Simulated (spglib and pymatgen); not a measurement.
# Dy₂SnAu₂ structure problem

```
CELL_PARAMETERS angstrom
      7.92220     0.00000     0.00000
      0.00000     7.92220     0.00000
      0.00000     0.00000     7.56650
ATOMIC_POSITIONS crystal
  Dy 0.84269 0.15731 0.50000
  Dy 0.15731 0.84269 0.50000
  Dy 0.34269 0.34269 0.00000
  Dy 0.65731 0.65731 0.00000
  Dy 0.68414 0.68414 0.50000
  Dy 0.31586 0.31586 0.50000
  Dy 0.81586 0.18414 0.00000
  Dy 0.18414 0.81586 0.00000
  Sn 0.50000 0.00000 0.25000
  Sn 0.50000 0.00000 0.75000
  Sn 0.00000 0.50000 0.25000
  Sn 0.00000 0.50000 0.75000
  Au 0.62783 0.37217 0.27797
  Au 0.37217 0.62783 0.72203
  Au 0.12783 0.12783 0.77797
  Au 0.87217 0.87217 0.22203
  Au 0.37217 0.62783 0.27797
  Au 0.62783 0.37217 0.72203
  Au 0.87217 0.87217 0.77797
  Au 0.12783 0.12783 0.22203
```

Q: Compute the reciprocal basis b1, b2, b3 (a_i·b_j = 2π δ_ij).

A: rows in 1/Å:
```
0.7931  0.0000  0.0000
0.0000  0.7931  0.0000
0.0000  0.0000  0.8304
```

Zone volume 0.5223 Å⁻³.

Q: How many irreducible k-points remain of a Γ-centred 6×6×6 mesh, with time reversal?

A: 40 of 216.

Coordinates from mp-1105466 of the Materials Project (computed, not measured). By spglib and pymatgen, symprec 0.01 Å.
